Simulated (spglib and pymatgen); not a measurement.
Pr2Al3Ge in Pmm2

Space group Pmm2 (No. 25); a = 4.3339 Å, b = 4.3443 Å, c = 7.5157 Å, α = 90.00°, β = 90.00°, γ = 90.00°

```json
[
 {"atom": "Pr", "site": "1c", "symmetry": "mm2", "x": "0.5000", "y": "0.0000", "z": "0.9948"},
 {"atom": "Pr", "site": "1a", "symmetry": "mm2", "x": "0.0000", "y": "0.0000", "z": "0.5045"},
 {"atom": "Al", "site": "1b", "symmetry": "mm2", "x": "0.0000", "y": "0.5000", "z": "0.1686"},
 {"atom": "Al", "site": "1b", "symmetry": "mm2", "x": "0.0000", "y": "0.5000", "z": "0.8333"},
 {"atom": "Al", "site": "1d", "symmetry": "mm2", "x": "0.5000", "y": "0.5000", "z": "0.3344"},
 {"atom": "Ge", "site": "1d", "symmetry": "mm2", "x": "0.5000", "y": "0.5000", "z": "0.6643"}
]
```

All Pr atoms are moved by 0.15 Å along [010], the rest is kept.

Problem. What space group results, and how do the sites split?

Solution. Monoclinic, point group m (order 2, from 4), Pearson symbol mP6. (No energy is implied.) Sites in one of the equivalent settings:

Space group Pm (No. 6); a = 4.3443 Å, b = 4.3339 Å, c = 7.5157 Å, α = 90.00°, β = 90.00°, γ = 90.00°

```
atom  site  symmetry       x       y       z
----  ----  --------  ------  ------  ------
Pr      1b         m  0.0345  0.5000  0.9948
Pr      1a         m  0.0345  0.0000  0.5045
Al      1a         m  0.5000  0.0000  0.1686
Al      1a         m  0.5000  0.0000  0.8333
Al      1b         m  0.5000  0.5000  0.3344
Ge      1b         m  0.5000  0.5000  0.6643
```

The structure is the DFT-relaxed one (GGA, GGA+U or r2SCAN) of Materials Project entry mp-1219929. Worked out with spglib and pymatgen to 0.01 Å.
